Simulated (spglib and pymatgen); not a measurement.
The cell below is in an arbitrary setting: basis, origin, orientation and order of atoms are not standard.

```yaml
crystal:
  lattice:
    - [4.84363, 2.85904, -1.67649]
    - [0.74153, 1.46338, -5.63508]
    - [-0.33225, 5.62569, -1.63912]
  atoms:
    - { symbol: Cr, position: [0.20145, 0.10293, 0.10940] }
    - { symbol: Cr, position: [0.20145, 0.60293, 0.10940] }
    - { symbol: Cr, position: [0.20145, 0.10293, 0.60940] }
    - { symbol: Cr, position: [0.70145, 0.10293, 0.10940] }
    - { symbol: Cu, position: [0.82645, 0.72793, 0.73440] }
    - { symbol: Cu, position: [0.57645, 0.47793, 0.48440] }
    - { symbol: O, position: [0.43855, 0.89163, 0.34650] }
    - { symbol: O, position: [0.43855, 0.34003, 0.89810] }
    - { symbol: O, position: [0.41275, 0.86583, 0.87230] }
    - { symbol: O, position: [0.99015, 0.34003, 0.34650] }
    - { symbol: O, position: [0.96435, 0.31423, 0.87230] }
    - { symbol: O, position: [0.96435, 0.86583, 0.32070] }
    - { symbol: O, position: [0.43855, 0.34003, 0.34650] }
    - { symbol: O, position: [0.96435, 0.86583, 0.87230] }
```

Problem. Determine the space group and list the independent atoms.

Solution. Cubic, point group m-3m, Pearson symbol cF56, spinel structure; the primitive cell holds 14 atoms. Sites, in one of the equivalent choices of origin:

Space group Fd-3m, origin choice 1 (No. 227); a = b = c = 8.3001 Å, α = β = γ = 90.00°

```csv
atom,site,symmetry,x,y,z
Cr,16d,.-3m,0.6250,0.6250,0.6250
Cu,8a,-43m,0.0000,0.0000,0.0000
O,32e,.3m,0.3879,0.3879,0.3879
```

Coordinates from mp-504573 of the Materials Project (computed, not measured). By spglib and pymatgen, symprec 0.01 Å.
